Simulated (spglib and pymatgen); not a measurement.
Film: Ca3Zn2(CuP2)2, P-3m1 (No. 164), a = b = 4.0422 Å, c = 14.7114 Å, α = β = 90.00°, γ = 120.00°.

Substrate: CaF2, Fm-3m (No. 225), a = b = c = 5.5160 Å, α = β = γ = 90.00°; face (111).

Problem. Find a small coincidence cell for low-index faces of Ca3Zn2(CuP2)2 on CaF2 (111), and its misfit.

Solution. One answer among several that fit: lattice matching after Zur and McGill, cells up to 250 Å², about 3 % in length and 1 % in angle, strain as put on the film; geometry alone, chemistry at the interface ignored.

```
film face  film meshes  substrate meshes  area (Å²)  side 1 (Å)  side 2 (Å)  angle (°)  strain 1 (%)  strain 2 (%)
---------  -----------  ----------------  ---------  ----------  ----------  ---------  ------------  ------------
(001)               12                13      171.3       14.06       14.06       60.0          +0.4          +0.4
(100)             none                 –          –           –           –          –             –             –
(110)             none                 –          –           –           –          –             –             –
(012)             none                 –          –           –           –          –             –             –
```

CaF2: The structure is the DFT-relaxed one (GGA, GGA+U or r2SCAN) of Materials Project entry mp-2741.

The structure is the DFT-relaxed one (GGA, GGA+U or r2SCAN) of Materials Project entry mp-569617. By spglib and pymatgen, symprec 0.01 Å.
